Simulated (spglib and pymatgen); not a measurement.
Space group Pnnm (No. 58); a = 8.4619 Å, b = 8.6473 Å, c = 6.0240 Å, α = β = γ = 90.00°

```json
[
 {"atom": "Mn", "site": "4e", "symmetry": "..2", "x": "0.0000", "y": "0.0000", "z": "0.2398"},
 {"atom": "Mn", "site": "4g", "symmetry": "..m", "x": "0.6473", "y": "0.1264", "z": "0.0000"},
 {"atom": "As", "site": "4g", "symmetry": "..m", "x": "0.2611", "y": "0.2451", "z": "0.0000"},
 {"atom": "O", "site": "4g", "symmetry": "..m", "x": "0.8682", "y": "0.0703", "z": "0.0000"},
 {"atom": "O", "site": "4g", "symmetry": "..m", "x": "0.3657", "y": "0.4176", "z": "0.0000"},
 {"atom": "O", "site": "4g", "symmetry": "..m", "x": "0.4048", "y": "0.1076", "z": "0.0000"},
 {"atom": "O", "site": "8h", "symmetry": "1", "x": "0.1476", "y": "0.2299", "z": "0.2304"}
]
```

The cell is strained by -3 % along [110]; perpendicular directions and fractional coordinates are kept.

Give the symmetry of the changed crystal and its independent sites.

Monoclinic, point group 2/m (order 4, from 8), Pearson symbol mP32. (No energy is implied.) Sites in one of the equivalent settings:

Space group P2/m (No. 10); a = 8.3387 Å, b = 6.0240 Å, c = 8.5158 Å, α = 90.00°, β = 91.74°, γ = 90.00°

```csv
atom,site,symmetry,x,y,z
Mn,2l,2,0.5000,0.2602,0.5000
Mn,2i,2,0.0000,0.2398,0.0000
Mn,2m,m,0.6473,0.0000,0.1264
Mn,2n,m,0.1473,0.5000,0.3736
As,2n,m,0.2389,0.5000,0.7451
As,2m,m,0.2611,0.0000,0.2451
O,2m,m,0.8682,0.0000,0.0703
O,2n,m,0.3682,0.5000,0.4297
O,2n,m,0.8657,0.5000,0.0824
O,2m,m,0.3657,0.0000,0.4176
O,2n,m,0.0952,0.5000,0.6076
O,2m,m,0.4048,0.0000,0.1076
O,4o,1,0.6476,0.2696,0.2701
O,4o,1,0.1476,0.2304,0.2299
```

The structure is the DFT-relaxed one (GGA, GGA+U or r2SCAN) of Materials Project entry mp-1205062. By spglib and pymatgen, symprec 0.01 Å.
